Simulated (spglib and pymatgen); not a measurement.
```cif
data_Ce2P24Ru8
_chemical_formula_sum 'Ce2 P24 Ru8'
_space_group_name_H-M_alt 'Im-3'
_space_group_IT_number 204
_space_group_name_Hall '-I 2 2 3'
_cell_length_a 8.05529
_cell_length_b 8.05529
_cell_length_c 8.05529
_cell_angle_alpha 90.000
_cell_angle_beta 90.000
_cell_angle_gamma 90.000
loop_
_atom_site_label
_atom_site_type_symbol
_atom_site_symmetry_multiplicity
_atom_site_Wyckoff_symbol
_atom_site_fract_x
_atom_site_fract_y
_atom_site_fract_z
_atom_site_occupancy
Ce1 Ce 2 a 0.00000 0.00000 0.00000 1
P1 P 24 g 0.00000 0.35655 0.14333 1
Ru1 Ru 8 c 0.25000 0.25000 0.25000 1
```

What layers does a cut along (111) meet, and what is the surface unit cell?

Surface mesh 11.392 Å × 11.392 Å, angle 120.0°, area 112.39 Å². The stacking repeats (up to a lateral shift) every 2.325 Å. Layers (atoms within 0.1 Å grouped), per mesh:

```csv
layer,height (Å),atoms,gap to next (Å)
1,0.00,P3,0.17
2,0.17,Ru4,0.17
3,0.34,P3,0.99
4,1.33,P6 Ce,0.99
```

Structure: Materials Project mp-10069, relaxed with DFT. By spglib and pymatgen, symprec 0.01 Å.
